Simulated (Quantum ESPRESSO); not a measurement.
NaGaH8(NF3)2, space group I4/mmm (No. 139):

```
GaNaF6H8N2
1.0
    0.00000     4.32850     4.19993
    4.32850     0.00000     4.19993
    4.32850     4.32850     0.00000
Na Ga H N F
1 1 8 2 6
Direct
  0.50000   0.50000   0.50000
  0.00000   0.00000   0.00000
  0.17921   0.17921   0.45784
  0.82079   0.82079   0.54216
  0.81626   0.54216   0.82079
  0.18374   0.45784   0.17921
  0.17921   0.17921   0.18374
  0.82079   0.82079   0.81626
  0.54216   0.81626   0.82079
  0.45784   0.18374   0.17921
  0.25000   0.25000   0.25000
  0.75000   0.75000   0.75000
  0.77740   0.22260   0.77740
  0.22260   0.77740   0.22260
  0.77740   0.22260   0.22260
  0.22260   0.77740   0.77740
  0.77250   0.77250   0.22750
  0.22750   0.22750   0.77250
```
The cell was made here from a computed Materials Project entry: strained by -2 % along the cube axis and by +1 % across it, atoms relaxed (PBE without dispersion, pw.x of a modified build of Quantum ESPRESSO, symmetry kept). The parent is NaGaH8(NF3)2 in Fm-3m; whether this form has been observed was not checked. Stability against distortions was not tested.

```csv
site,Wyckoff letter,site symmetry
Na,b,4/mmm
Ga,a,4/mmm
H,n,m
N,d,-4m2
F1,h,m2m
F2,e,4mm
```

Cores are frozen. Against all-electron runs on small test molecules, this scheme's |Vzz| missed by −8 % on Ga, −3 to +1 % on H, −6 to +4 % (−29 % in KF) on F. Na had no test against all-electron runs.

Task: Where does symmetry force the field gradient to vanish or to be axial, and what does the PAW reconstruction of the field gradient on a scalar-relativistic PBE ground state (Quantum ESPRESSO, JTH datasets) give?

Result: 
```
site                                by symmetry  Vzz (a.u.)   η_Q
----  -----------------------------------------  ----------  ----
Na    axial, η = 0 (an axis of order 3 or more)      -0.058  0.00
Ga    axial, η = 0 (an axis of order 3 or more)      -0.078  0.00
H                                     η is free       0.316  0.01
N     axial, η = 0 (an axis of order 3 or more)  under 0.02     –
F1                                    η is free       0.917  0.05
F2    axial, η = 0 (an axis of order 3 or more)       0.946  0.00
```
